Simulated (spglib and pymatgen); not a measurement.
```cif
data_Ru4Si4Yb2
_chemical_formula_sum 'Yb2 Si4 Ru4'
_space_group_name_H-M_alt 'I4/mmm'
_space_group_IT_number 139
_space_group_name_Hall '-I 4 2'
_cell_length_a 4.22229
_cell_length_b 4.22229
_cell_length_c 9.43178
_cell_angle_alpha 90.000
_cell_angle_beta 90.000
_cell_angle_gamma 90.000
loop_
_atom_site_label
_atom_site_type_symbol
_atom_site_symmetry_multiplicity
_atom_site_Wyckoff_symbol
_atom_site_fract_x
_atom_site_fract_y
_atom_site_fract_z
_atom_site_occupancy
Yb1 Yb 2 a 0.00000 0.00000 0.00000 1
Si1 Si 4 e 0.00000 0.00000 0.36564 1
Ru1 Ru 4 d 0.00000 0.50000 0.25000 1
```

Question: Which lines does a powder of this crystal give with Cu Kα radiation (λ = 1.54184 Å)?

Answer: Simulated powder pattern, Cu Kα, λ = 1.54184 Å (kinematic, ideal powder, no thermal factors, no anomalous dispersion; the 30 strongest lines at most, above 1 %, up to 2θ = 90°):

| 2θ (°) | I/Imax (%) | hkl |
|---|---|---|
| 18.82 | 2.0 | (002) |
| 23.08 | 37 | (101) |
| 35.59 | 100 | (112) |
| 35.60 | 35 | (103) |
| 38.17 | 16 | (004) |
| 42.84 | 41 | (200) |
| 49.21 | 11 | (211) |
| 49.24 | 1.8 | (114) |
| 53.18 | 9.3 | (105) |
| 56.88 | 18 | (213) |
| 58.70 | 18 | (204) |
| 62.19 | 13 | (220) |
| 67.26 | 2.2 | (301) |
| 67.32 | 17 | (116) |
| 70.57 | 8.0 | (215) |
| 73.75 | 23 | (312) |
| 73.76 | 4.2 | (303) |
| 73.82 | 1.3 | (107) |
| 75.36 | 8.3 | (224) |
| 81.67 | 3.0 | (008) |
| 83.11 | 2.5 | (321) |
| 86.22 | 2.4 | (305) |
| 89.26 | 5.4 | (323) |
| 89.32 | 1.7 | (217) |

The structure is the DFT-relaxed one (GGA, GGA+U or r2SCAN) of Materials Project entry mp-3415. By spglib and pymatgen, symprec 0.01 Å.
